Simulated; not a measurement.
# PtSe2/PtSe2 (1T bilayer): converging the G0W0 gap

Wanted: a G0W0 gap for PtSe2/PtSe2 (1T bilayer) that is converged in bands and cutoff, or an estimate of the limit.

Main program and level: unnamed code; G0W0 on PBE, plane waves, PAW; PAW set soft_1.

### Step 1. The starting structure

The cell holds 6 atoms: 2 Pt and 4 Se. Its edges and angles: a = 3.710 Å, b = 3.710 Å, c = 40.900 Å, α = 90.0°, β = 90.0°, γ = 120.0°. It derives from Pt1Se2. Regions: layer 1 (PtSe2), 3 atoms (1 Pt and 2 Se); layer 2 (PtSe2), 3 atoms (1 Pt and 2 Se). Vacuum lies along c.

As a file:

```cif
data_structure
_symmetry_space_group_name_H-M 'P 1'
_symmetry_Int_Tables_number 1
_cell_length_a 3.7101
_cell_length_b 3.7101
_cell_length_c 40.9000
_cell_angle_alpha 90.000
_cell_angle_beta 90.000
_cell_angle_gamma 120.000
_cell_volume 487.56
loop_
_atom_site_label
_atom_site_type_symbol
_atom_site_fract_x
_atom_site_fract_y
_atom_site_fract_z
_atom_site_occupancy
Pt1 Pt 0.00000 0.00000 0.42440 1
Se2 Se 0.33333 0.66667 0.45664 1
Se3 Se 0.66667 0.33333 0.39206 1
Pt4 Pt 0.66667 0.33333 0.57560 1
Se5 Se 0.00000 0.00000 0.60794 1
Se6 Se 0.33333 0.66667 0.54336 1
```

The structure was relaxed with PBE-D3(BJ). The runs that relaxed it are not among those shown. Spin-orbit coupling is left out unless a step names it. The Coulomb interaction is cut off across the vacuum.

### Step 2. 323 empty bands, screening to 44 eV

Now the one-shot GW correction: screening in the RPA, then the self-energy of the levels asked for. This step takes PAW set soft_1 files.

input.yaml reads:

```yaml
crystal:
  lattice:
    - [3.7100968626, 0.0, 0.0]
    - [-1.8550484313, 3.2130381335, 0.0]
    - [0.0, 0.0, 40.9]
  atoms:
    - { symbol: Pt, position: [0.0, 0.0, 0.4244018196] }
    - { symbol: Se, position: [0.3333333333, 0.6666666667, 0.4566401217] }
    - { symbol: Se, position: [0.6666666667, 0.3333333333, 0.3920649557] }
    - { symbol: Pt, position: [0.6666666667, 0.3333333333, 0.5755981804] }
    - { symbol: Se, position: [0.0, 0.0, 0.6079350443] }
    - { symbol: Se, position: [0.3333333333, 0.6666666667, 0.5433598783] }
  periodic: [true, true, false]
kpoints:
  mp_grid: { grid: [6, 6, 1] }
hamiltonian:
  xc: pbe
  pseudopotentials: { kind: paw, paw: { folder: soft_1 } }
scf:
  occupations: { method: fixed }
gw:
  n_empty_bands: 323
  ecut_chi: 44
  qp_bands: [v2, c2]
  qp_kpoints: band_edges
  screening: { model: contour_deformation }
```

The run is started by

```sh
$ dft run input.yaml --threads 3 --pin off --max-ram 92160MiB --backend cuda --events-out ev --progress --plain --runs-dir out --devices 1 --max-vram 13GiB
```

Numbers of over 12 decimals in the logs are rounded to 6 here.

Log:

```text
GPUs: using 1 of 1 available (devices: 1).
Engine: dft, x86_64-unknown-linux-gnu
Pseudopotentials: kind: paw
Pseudopotential: Pt, paw, valence charge 18, recommended cutoff 420 eV (normal), soft_1/Pt.paw
Pseudopotential: Se, paw, valence charge 16, recommended cutoff 420 eV (normal), soft_1/Se.paw
Functional definition: PBE
  parameter kappa = 0.804
  parameter beta = 0.066725
  exchange = pbe_x(kappa = kappa, mu = beta*pi^2/3)
  correlation = pbe_c(beta = beta)
device memory: the entry about to start is reckoned to put 4.7 GiB on a device that reports 41.1 GiB free (of which the cap on the GPU budget leaves the run 13.0 GiB)
GPU FFT provider: cuFFT
GPU libraries: cuBLAS 13.8.2, cuFFT 12.4.0, cuSOLVER 12.3.4
Crystal: 6 atoms, lattice volume = 487.556 Å³
Basis set: ecut = 420 eV, 9557 PW (Γ)
Bands: 60, of which v1, the nominal top of the filled ones, is band 50 counted from 1 (49 counted from 0)
Symmetry: 12 space group operations
Space group: P-3m1 (ITA 164), of the structure as read, at distance tolerance 7.9e-5 Å
k-points: 7 of 36
Non-local potential: Pt, projectors of the file, l = 0: 3, l = 1: 2, l = 2: 2, l = 3: 1
Non-local potential: Se, projectors of the file, l = 0: 2, l = 1: 2, l = 2: 3, l = 3: 1
PAW form: soft (Blöchl's): semilocal exchange-correlation on the pseudo side does not see the compensation charge
PAW one-centre angular grid: Pt, 590 points (default); XC on 64 Gauss nodes
PAW one-centre angular grid: Se, 590 points (default); XC on 64 Gauss nodes
Initial density: superposition of atomic densities (neutral atoms: chi_scale 0, normalization atom)
Initial wavefunctions: pseudopotential atomic-orbital guess
GPU buffer pool allocated for 180000 grid points (all kernels)
GPU transforms: local potential and band sums: pruned to the plane-wave sphere, on 25×25×288
Functional: x = pbe(κ = 0.804, μ = 0.219515), c = pbe(β = 0.066725)
SCF iter   1: F=—  HF=-46929.686669 eV  |F-HF|=—  |Δ(HF+E_count)|=         —  Δρ=4.07e-2  dr2=8.87e0  ethr=3.10e-3  ⟨swp⟩=6.1  Hψ=1546  notcnv=0  defer=51
preconditioner: auto → Resta (q_TF=auto, 2.095 Å⁻¹)  ε∞=2.4  [insulator: Δε(μ)=1.466 eV  Ē_g=9.506 eV  n_scr=80 (ndim 8)  ℏωp=11.2 eV  f_vac=0.701  ε∞_Penn≈2.4  vacuum switching on, ρ_ref=6.6e-3 e/Å³]
SCF iter   2: F=—  HF=-46928.974707 eV  |F-HF|=—  |Δ(HF+E_count)|=   7.12e-1  Δρ=2.22e-2  dr2=4.71e0  ethr=3.10e-3  ⟨swp⟩=4.0  Hψ=1036  notcnv=0  defer=51
SCF iter   3: F=—  HF=-46928.116053 eV  |F-HF|=—  |Δ(HF+E_count)|=   8.59e-1  Δρ=9.43e-3  dr2=1.89e-1  ethr=3.10e-3  ⟨swp⟩=3.0  Hψ=763  notcnv=0  defer=43
SCF iter   4: F=—  HF=-46928.116271 eV  |F-HF|=—  |Δ(HF+E_count)|=   2.19e-4  Δρ=2.99e-3  dr2=4.60e-1  ethr=1.89e-4  ⟨swp⟩=4.0  Hψ=766  notcnv=0  defer=55
SCF iter   5: F=—  HF=-46928.082727 eV  |F-HF|=—  |Δ(HF+E_count)|=   3.35e-2  Δρ=8.31e-4  dr2=2.20e-2  ethr=1.89e-4  ⟨swp⟩=3.9  Hψ=619  notcnv=0  defer=55
SCF iter   6: F=—  HF=-46928.081089 eV  |F-HF|=—  |Δ(HF+E_count)|=   1.64e-3  Δρ=2.62e-4  dr2=2.80e-4  ethr=2.20e-5  ⟨swp⟩=3.0  Hψ=633  notcnv=0  defer=55
SCF iter   7: F=—  HF=-46928.081271 eV  |F-HF|=—  |Δ(HF+E_count)|=   1.82e-4  Δρ=8.46e-5  dr2=2.61e-4  ethr=2.80e-7  ⟨swp⟩=5.0  Hψ=1019  notcnv=0  defer=55
SCF iter   8: F=—  HF=-46928.081268 eV  |F-HF|=—  |Δ(HF+E_count)|=   3.82e-6  Δρ=2.80e-5  dr2=2.81e-5  ethr=2.61e-7  ⟨swp⟩=2.3  Hψ=513  notcnv=0  defer=53
SCF iter   9: F=—  HF=-46928.081269 eV  |F-HF|=—  |Δ(HF+E_count)|=   1.13e-6  Δρ=8.56e-6  dr2=2.18e-6  ethr=2.81e-8  ⟨swp⟩=2.7  Hψ=586  notcnv=0  defer=52
SCF iter  10: F=—  HF=-46928.081269 eV  |F-HF|=—  |Δ(HF+E_count)|=   9.09e-8  Δρ=2.93e-6  dr2=3.60e-7  ethr=2.18e-9  ⟨swp⟩=2.6  Hψ=549  notcnv=0  defer=52
SCF iter  11: F=-46928.081269 eV  HF=-46928.081269 eV  |F-HF|=1.62e-8  |Δ(HF+E_count)|=   1.31e-8  Δρ=6.67e-7  dr2=1.87e-8  ethr=1.00e-10  ⟨swp⟩=21.6  Hψ=2371  notcnv=0
SCF 1 converged in 11 iterations: F = -46928.081269 eV  dr2 = 1.87e-8
  greatest PAW one-centre occupation: 1.000 electrons in one spin orbital (limit 2), on the Pt atom at site 3 (counted from 0), in its partial waves of l = 0
device memory: the entry about to start is reckoned to put 5.7 GiB (of the 5.8 GiB reckoned in all, the device holds 0.1 GiB already) on a device that reports 40.9 GiB free (of which the cap on the GPU budget leaves the run 12.9 GiB)
NSCF: frozen V_eff on 7 k-points
the band table was solved once the SCF had ended and its energy, with any forces and stress, was formed, with the checks that follow a solve (2181 applications of the Hamiltonian). They found nothing against the state; the energy, forces and stress were not computed again (output.eigenvalues in the input reference)
device memory: the entry about to start is reckoned to put 5.7 GiB on a device that reports 41.0 GiB free (of which the cap on the GPU budget leaves the run 13.0 GiB)
NSCF: frozen V_eff on 7 k-points
G₀W₀ screening: q 1/7
[... further progress lines ...]
SCF converged after 11 iterations
Free energy (F): -46928.081269 eV
Harris-Foulkes:  -46928.081269 eV  (|F-HF|=1.62e-8)
Internal energy: -46928.081269 eV  (E = F + TS)
E sigma→0 (E₀):  -46928.081269 eV
Fermi energy:    -5.332252 eV
--- Per-component energies (eV) ---
  E_band       = -3696.284919
  E_kinetic    = 1633.508319
  E_local      = -504994.125217  (includes V_loc(G=0)·N_el)
  E_nonlocal   = -1008.935814
  E_hartree    = 251483.440523
  E_xc         = -804.567174
  E_vxc        = -903.576018  (∫ρ·V_xc dr)
  E_paw        = -27488.907517  (= ΣΔE_a)
  E_vpaw       = -1389.985353  (= ΣTr[D̂ρ^β])
  E_aug_tail   = 0.000773  (compensation charges beyond the density's cutoff)
  E_ewald      = 234251.504839
  E_smearing   = -0.000000  (= −TS)
  E_closure    = -0.000000  (closes the sum)
  Σ components = -46928.081269   (vs F -46928.081269, Δ=0.00e0)
--- Band table (eV; the first three rows and the last of 7) ---
  k-point 0: bands = [... 46 lower, -5.7245, -5.7245, -5.6522, -5.6522, -2.7715, -2.7715, -2.6577, -2.6577, ... 6 higher]
  k-point 1: bands = [... 46 lower, -5.8765, -5.7881, -5.7205, -5.3323, -4.1345, -3.9058, -3.0935, -2.9769, ... 6 higher]
  k-point 2: bands = [... 46 lower, -6.5457, -6.4917, -6.4703, -6.0691, -4.0879, -3.5743, -3.1566, -3.0185, ... 6 higher]
  k-point 6: bands = [... 46 lower, -6.8706, -6.6561, -6.6561, -6.4394, -4.0798, -3.9105, -3.9105, -3.6649, ... 6 higher]
  ° read free of the cell's end (the report's vacuum.weakly_bound_levels)
--- G₀W₀: contour deformation, 7 samples at zero and on the imaginary axis and 1 off it, 36 q-points, 323 empty bands' worth ---
  eigenvalues of the whole cell's RPA ε∞ on this k-mesh (on a slab, of 1 + 4πα/V) = 1.2459, 6.0533, 6.0533; static W/v taken at q = 0 is 0.333867
  bands read: the sum over 373 bands ends inside a degenerate multiplet in 1 slot, whose members it reads at an even weight; the widest, k=0: bands 373 to 374 (counted from 1) at 1/2 each
  gw.qp_kpoints: band_edges: 6 of 7 stored k-points solved, in 1 pass; an edge of the gap read off the rows below is read off those points alone
    valence top: of the k-points left out ik 3 came nearest to being solved in a further pass, in band 50 (counted from 1, as in the quasiparticle table): it holds the edge there only if its correction is more favourable than any solved in that band by at least 1.585 eV; those differ by 0.056 eV
    conduction bottom: of the k-points left out ik 3 came nearest to being solved in a further pass, in band 51 (counted from 1, as in the quasiparticle table): it holds the edge there only if its correction is more favourable than any solved in that band by at least 0.716 eV; those differ by 0.097 eV
    ik  band        ε_KS         Σx   Σc(E_QP)       V_xc       Z   E_QP_lin       E_QP  E_QP is
     0    49     -5.6522   -17.7007     1.5996   -16.1361  0.7195    -5.6172    -5.6172  root
     0    50     -5.6522   -17.7007     1.5996   -16.1361  0.7195    -5.6172    -5.6172  root
     0    51     -2.7715   -16.9204    -2.7871   -20.4120  0.6896    -2.0315    -2.0669  root
     0    52     -2.7715   -16.9204    -2.7871   -20.4120  0.6896    -2.0315    -2.0669  root
     1    49     -5.7205   -19.4901     2.0079   -17.5047  0.7189    -5.6981    -5.6981  root
     1    50     -5.3323   -18.7222     1.7517   -17.0040  0.7196    -5.2989    -5.2988  root
     1    51     -4.1345   -16.1023    -2.2703   -18.9801  0.7280    -3.5114    -3.5270  root
     1    52     -3.9058   -16.2163    -2.4425   -19.3060  0.7224    -3.2373    -3.2586  root
     2    49     -6.4703   -20.7776     2.7349   -17.9687  0.6930    -6.5445    -6.5443  root
     2    50     -6.0691   -20.7133     2.4514   -18.2413  0.7069    -6.0898    -6.0898  root
     2    51     -4.0879   -16.5180    -2.4035   -19.5530  0.7237    -3.4390    -3.4564  root
     2    52     -3.5743   -16.4327    -2.6137   -19.7018  0.7086    -2.8841    -2.9188  root
     4    49     -5.8964   -20.1840     2.3701   -17.7692  0.7098    -5.9412    -5.9411  root
     4    50     -5.5115   -19.6297     1.9867   -17.6708  0.7185    -5.4837    -5.4837  root
     4    51     -4.0715   -15.5972    -2.5084   -18.7179  0.7249    -3.4427    -3.4592  root
     4    52     -3.9687   -15.3663    -2.5730   -18.5623  0.7217    -3.3272    -3.3457  root
     5    49     -6.4041   -22.6225     3.0523   -19.5175  0.6988    -6.4569    -6.4568  root
     5    50     -6.2099   -22.3270     2.8196   -19.4883  0.7061    -6.2289    -6.2289  root
     5    51     -4.0079   -15.8150    -2.5253   -18.9560  0.7213    -3.3747    -3.3922  root
     5    52     -3.8567   -15.8192    -2.6298   -19.0846  0.7162    -3.2003    -3.2211  root
     6    49     -6.6561   -25.2111     3.7160   -21.4452  0.6907    -6.7062    -6.7061  root
     6    50     -6.4394   -24.9034     3.4281   -21.4719  0.6994    -6.4428    -6.4428  root
     6    51     -4.0798   -16.3367    -2.6620   -19.6632  0.7194    -3.3946    -3.4153  root
     6    52     -3.9105   -15.7819    -2.7501   -19.1786  0.7163    -3.2427    -3.2639  root
```

Wall time 38 s (1 × NVIDIA H100 80GB HBM3 (shared by 6 runs) with 3 threads of AMD EPYC 7R13 (Zen 3), shared host); peak memory 1.8 GiB.

This step gave:

```
bands summed                                 : 373
plane waves in the screening matrix          : 285
q-points in the mesh                         : 36
G0W0 gap on the mesh                         : 1.772 eV
k of the valence top                         : 0, 0.1667, 0
k of the conduction bottom                   : 0, 0.1667, 0
starting gap on the mesh                     : 1.198 eV
Z at the valence top                         : 0.7196
Z at the conduction bottom                   : 0.7280
least direct G0W0 gap on the computed points : 1.772 eV
```

The gap on the mesh goes from 1.20 eV to 1.77 eV, a correction of +0.57 eV. Between the two edge states, bare exchange in place of the xc potential would open the gap by 4.60 eV, and correlation takes back 4.02 eV.

### Step 3. 792 empty bands, screening to 80 eV

Another rung: the empty bands reach about as high as the screening cutoff, so the two stay in balance.

Edit input.yaml of step 2 so:

```diff
@@ -20,5 +20,6 @@
   occupations: { method: fixed }
+  convergence: { dr2_threshold: 1.0e-10 }
 gw:
-  n_empty_bands: 323
-  ecut_chi: 44
+  n_empty_bands: 792
+  ecut_chi: 80.0
   qp_bands: [v2, c2]
```

Log:

```text
GPUs: using 1 of 1 available (devices: 1).
[...]
GPU FFT provider: cuFFT
GPU libraries: cuBLAS 13.8.2, cuFFT 12.4.0, cuSOLVER 12.3.4
Crystal: 6 atoms, lattice volume = 487.556 Å³
Basis set: ecut = 420 eV, 9557 PW (Γ)
Bands: 60, of which v1, the nominal top of the filled ones, is band 50 counted from 1 (49 counted from 0)
Symmetry: 12 space group operations
[...]
k-points: 7 of 36
[...]
GPU buffer pool allocated for 180000 grid points (all kernels)
[...]
SCF iter   1: F=—  HF=-46929.686669 eV  |F-HF|=—  |Δ(HF+E_count)|=         —  Δρ=4.07e-2  dr2=8.87e0  ethr=3.10e-3  ⟨swp⟩=6.1  Hψ=1546  notcnv=0  defer=51
[...]
SCF iter  14: F=-46928.081269 eV  HF=-46928.081269 eV  |F-HF|=1.75e-10  |Δ(HF+E_count)|=  4.37e-11  Δρ=3.08e-8  dr2=8.11e-12  ethr=1.00e-12  ⟨swp⟩=21.0  Hψ=2305  notcnv=0
SCF 1 converged in 14 iterations: F = -46928.081269 eV  dr2 = 8.11e-12
[...]
NSCF: frozen V_eff on 7 k-points
[...]
G₀W₀ screening: q 1/7
[... further progress lines ...]
SCF converged after 14 iterations
Free energy (F): -46928.081269 eV
[...]
Internal energy: -46928.081269 eV  (E = F + TS)
E sigma→0 (E₀):  -46928.081269 eV
Fermi energy:    -5.332223 eV
[...]
--- Band table (eV; the first three rows and the last of 7) ---
  k-point 0: bands = [... 46 lower, -5.7245, -5.7245, -5.6521, -5.6521, -2.7714, -2.7714, -2.6577, -2.6577, ... 6 higher]
  k-point 1: bands = [... 46 lower, -5.8764, -5.7880, -5.7205, -5.3322, -4.1345, -3.9058, -3.0935, -2.9769, ... 6 higher]
  k-point 2: bands = [... 46 lower, -6.5457, -6.4917, -6.4702, -6.0691, -4.0879, -3.5743, -3.1565, -3.0185, ... 6 higher]
  k-point 6: bands = [... 46 lower, -6.8705, -6.6561, -6.6561, -6.4393, -4.0798, -3.9105, -3.9105, -3.6649, ... 6 higher]
  ° read free of the cell's end (the report's vacuum.weakly_bound_levels)
[...]
0    49     -5.6521   -17.7007     1.2738   -16.1361  0.7145    -5.9463    -5.9429  root
     0    50     -5.6521   -17.7007     1.2738   -16.1361  0.7145    -5.9463    -5.9429  root
     0    51     -2.7714   -16.9204    -3.0586   -20.4120  0.6842    -2.3256    -2.3384  root
     0    52     -2.7714   -16.9204    -3.0586   -20.4120  0.6842    -2.3256    -2.3384  root
     1    49     -5.7205   -19.4901     1.6938   -17.5047  0.7142    -6.0155    -6.0121  root
     1    50     -5.3322   -18.7223     1.4447   -17.0040  0.7141    -5.6084    -5.6057  root
     1    51     -4.1345   -16.1023    -2.5129   -18.9801  0.7238    -3.7647    -3.7696  root
     1    52     -3.9058   -16.2163    -2.6889   -19.3060  0.7180    -3.4981    -3.5050  root
[...]
6    49     -6.6561   -25.2111     3.4707   -21.4452  0.6862    -6.9561    -6.9513  root
     6    50     -6.4393   -24.9034     3.1694   -21.4719  0.6945    -6.7046    -6.7014  root
     6    51     -4.0798   -16.3367    -2.9059   -19.6632  0.7150    -3.6520    -3.6593  root
     6    52     -3.9105   -15.7819    -2.9969   -19.1786  0.7118    -3.5038    -3.5108  root
```

Run time: 94 s. Hardware: 1 × NVIDIA H100 80GB HBM3 (shared by 6 runs) with 3 threads; peak memory 3.1 GiB.

Numbers from this step:

| Property | Result |
| --- | --- |
| bands summed | 842 |
| plane waves in the screening matrix | 809 |
| q-points in the mesh | 36 |
| G0W0 gap on the mesh | 1.836 eV |
| k of the valence top | 0, 0.1667, 0 |
| k of the conduction bottom | 0, 0.1667, 0 |
| starting gap on the mesh | 1.198 eV |
| Z at the valence top | 0.7141 |
| Z at the conduction bottom | 0.7238 |
| least direct G0W0 gap on the computed points | 1.836 eV |

Against the run with 6×6×1 mesh, 323 empty bands, screening to 44 eV, PAW set soft_1 files, the gap moves by +0.06 eV.

### Step 4. Convergence and cost

Times are wall times on 1 × NVIDIA H100 80GB HBM3 (shared by 6 runs) with 3 threads of AMD EPYC 7R13 (Zen 3), shared host, good to a factor of about two.

```
 mesh           files            frequency  bands summed  cutoff (eV)  start (eV)  G0W0 (eV)  time  host memory (GiB)
6×6×1  PAW set soft_1  contour deformation           373           44       1.198      1.772  38 s                1.8
6×6×1  PAW set soft_1  contour deformation           842           80       1.198      1.836  94 s                3.1
```

The parts of the quasiparticle energy at the two band edges (eV; QP = start + Σx + Σc − Vxc):

```
      run               edge  start      Σx     Σc     Vxc     Z     QP
373 bands        valence top  -5.33  -18.72   1.75  -17.00  0.72  -5.30
373 bands  conduction bottom  -4.13  -16.10  -2.27  -18.98  0.73  -3.53
842 bands        valence top  -5.33  -18.72   1.44  -17.00  0.71  -5.61
842 bands  conduction bottom  -4.13  -16.10  -2.51  -18.98  0.72  -3.77
```

### Step 5. Outcome

| Item | Value |
| --- | --- |
| 373 bands, 44 eV | 1.772 eV |
| 842 bands, 80 eV | 1.836 eV |
| estimated limit in bands and cutoff | 1.89 eV |
| mesh and start | 6×6×1, PBE |

A line in one over the bands through the two rungs gives 1.89 eV, +0.05 eV from the top rung; with two points alone it is an unchecked estimate. The rungs stand 0.12 eV (373 bands) and 0.05 eV (842 bands) from it. From 373 to 842 bands the gap moves by +0.06 eV while the time grows 2.5-fold. Σc changes by −0.31 eV at the valence top and −0.24 eV at the conduction bottom, so the levels themselves move more than the gap between them. The 6×6×1 mesh misses a band edge: over a band path and the mesh of a run apart the PBE gap is 0.84 eV, so the G0W0 gap over the zone may lie about 0.36 eV below its value on the mesh. The mesh in the plane is coarse for a sheet; gap and any exciton binding can still move on denser ones. The runs have no spin polarisation. For a closed low-spin shell that is the natural state; where a d or f shell is open it is a constraint, and the gap is then not the crystal's own. With d states at the gap, one-shot GW leans hard on its start. The many-body steps are scalar-relativistic: spin-orbit coupling is not in them.

[Paths, hosts, dates, memory and timing lines, banners, echoed tables and standing remarks are left out of the program output.]

[Logs are printed without paths, hosts, clocks, repeated set-up lines and the standing remarks that a program may print on its own settings, such as how far it seeks lower states.]

[Runs of the session that timed out or met a known fault of the program may be left out.]

[Cells called generated may have been cut or substituted from an entry of the Crystallography Open Database or the Materials Project.]

[Hosts, paths, dates, database ids (printed as entryN), source tags and the programs' standing remarks are cut or masked in the printed files.]
